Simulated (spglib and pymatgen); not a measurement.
**TbAsPd: one structure**

Space group Pnma (No. 62); a = 7.0868 Å, b = 4.1343 Å, c = 7.9161 Å, α = β = γ = 90.00°

```
atom  site  symmetry       x       y       z
----  ----  --------  ------  ------  ------
Tb      4c       .m.  0.0291  0.2500  0.8069
As      4c       .m.  0.2494  0.2500  0.1190
Pd      4c       .m.  0.1452  0.2500  0.4369
```

**Question.** List the strongest reflections for Fe Kα radiation (λ = 1.93735 Å).

**Answer.** Simulated powder pattern, Fe Kα, λ = 1.93735 Å (kinematic, ideal powder, no thermal factors, no anomalous dispersion; the 30 strongest lines at most, above 1 %, up to 2θ = 90°):

```json
[
 {"2θ (°)": "28.33", "d (Å)": "3.958", "I/Imax (%)": "2.4", "hkl": "(002)"},
 {"2θ (°)": "30.65", "d (Å)": "3.665", "I/Imax (%)": "8.7", "hkl": "(011)"},
 {"2θ (°)": "31.73", "d (Å)": "3.543", "I/Imax (%)": "2.6", "hkl": "(200)"},
 {"2θ (°)": "42.21", "d (Å)": "2.690", "I/Imax (%)": "39", "hkl": "(210)"},
 {"2θ (°)": "42.86", "d (Å)": "2.651", "I/Imax (%)": "62", "hkl": "(112)"},
 {"2θ (°)": "43.05", "d (Å)": "2.640", "I/Imax (%)": "26", "hkl": "(202)"},
 {"2θ (°)": "44.70", "d (Å)": "2.547", "I/Imax (%)": "100", "hkl": "(211)"},
 {"2θ (°)": "46.12", "d (Å)": "2.473", "I/Imax (%)": "30", "hkl": "(103)"},
 {"2θ (°)": "50.67", "d (Å)": "2.264", "I/Imax (%)": "17", "hkl": "(301)"},
 {"2θ (°)": "51.63", "d (Å)": "2.224", "I/Imax (%)": "46", "hkl": "(013)"},
 {"2θ (°)": "54.32", "d (Å)": "2.122", "I/Imax (%)": "16", "hkl": "(113)"},
 {"2θ (°)": "54.48", "d (Å)": "2.116", "I/Imax (%)": "11", "hkl": "(203)"},
 {"2θ (°)": "55.89", "d (Å)": "2.067", "I/Imax (%)": "39", "hkl": "(020)"},
 {"2θ (°)": "57.05", "d (Å)": "2.028", "I/Imax (%)": "16", "hkl": "(302)"},
 {"2θ (°)": "58.40", "d (Å)": "1.985", "I/Imax (%)": "5.1", "hkl": "(311)"},
 {"2θ (°)": "66.79", "d (Å)": "1.760", "I/Imax (%)": "2.7", "hkl": "(303)"},
 {"2θ (°)": "68.06", "d (Å)": "1.731", "I/Imax (%)": "6.0", "hkl": "(114)"},
 {"2θ (°)": "68.15", "d (Å)": "1.729", "I/Imax (%)": "5.4", "hkl": "(401)"},
 {"2θ (°)": "68.20", "d (Å)": "1.728", "I/Imax (%)": "3.5", "hkl": "(204)"},
 {"2θ (°)": "73.05", "d (Å)": "1.628", "I/Imax (%)": "11", "hkl": "(222)"},
 {"2θ (°)": "73.60", "d (Å)": "1.617", "I/Imax (%)": "6.6", "hkl": "(402)"},
 {"2θ (°)": "74.79", "d (Å)": "1.595", "I/Imax (%)": "5.2", "hkl": "(411)"},
 {"2θ (°)": "75.29", "d (Å)": "1.586", "I/Imax (%)": "15", "hkl": "(123)"},
 {"2θ (°)": "77.65", "d (Å)": "1.545", "I/Imax (%)": "8.4", "hkl": "(105)"},
 {"2θ (°)": "78.78", "d (Å)": "1.526", "I/Imax (%)": "9.4", "hkl": "(321)"},
 {"2θ (°)": "80.06", "d (Å)": "1.506", "I/Imax (%)": "6.6", "hkl": "(412)"},
 {"2θ (°)": "81.85", "d (Å)": "1.479", "I/Imax (%)": "7.0", "hkl": "(223)"},
 {"2θ (°)": "83.99", "d (Å)": "1.448", "I/Imax (%)": "11", "hkl": "(322)"},
 {"2θ (°)": "84.15", "d (Å)": "1.445", "I/Imax (%)": "2.4", "hkl": "(205)"},
 {"2θ (°)": "85.71", "d (Å)": "1.424", "I/Imax (%)": "23", "hkl": "(314)"}
]
```

The structure is the DFT-relaxed one (GGA, GGA+U or r2SCAN) of Materials Project entry mp-1101946. By spglib and pymatgen, symprec 0.01 Å.
